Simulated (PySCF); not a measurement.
Worked example: chemical shift, span and skew from a shielding tensor

C2H4F2Si, SMILES F/C=C\[SiH2]F. Atoms are numbered in the order given.

```xyz
9

F      1.8264     0.9008    -1.0094
C      1.7415    -0.3223    -0.4537
C      0.6117    -0.7430     0.1166
Si    -0.9328     0.2991     0.1993
F     -2.0715    -0.6069     0.9398
H      2.6847    -0.8697    -0.5431
H      0.6245    -1.7499     0.5466
H     -1.4341     0.6523    -1.1514
H     -0.7290     1.5271     1.0066
```

Geometry optimised at TPSSh-D3(BJ)/def2-SVP. The structure was generated by enumeration; whether it is a known compound was not checked. One conformer was computed; it need not be the lowest.

GIAO shieldings from B3LYP/pcSseg-1 in PySCF, non-relativistic, no solvent. The symmetric part of the tensor of C2 has the principal values -109.2, 62.0, 68.6 ppm. The same nucleus in TMS has σ = 181.3 ppm at this level (PySCF, at its B3LYP-D3(BJ)/def2-TZVP geometry).

Task: Work out the isotropic shielding, the ¹³C shift against TMS, the span and the skew.

Result: 
σ(iso) = (σ11 + σ22 + σ33)/3 = 7.1 ppm. δ = σ(ref) − σ(iso) = 181.3 − (7.1) = 174.2 ppm.
Span Ω = σ33 − σ11 = 177.8 ppm. Skew κ = 3(σ(iso) − σ22)/Ω = -0.93. Tumbling in solution averages the tensor to δ; in a static solid the shielding alone would spread this spin-1/2 line over Ω.
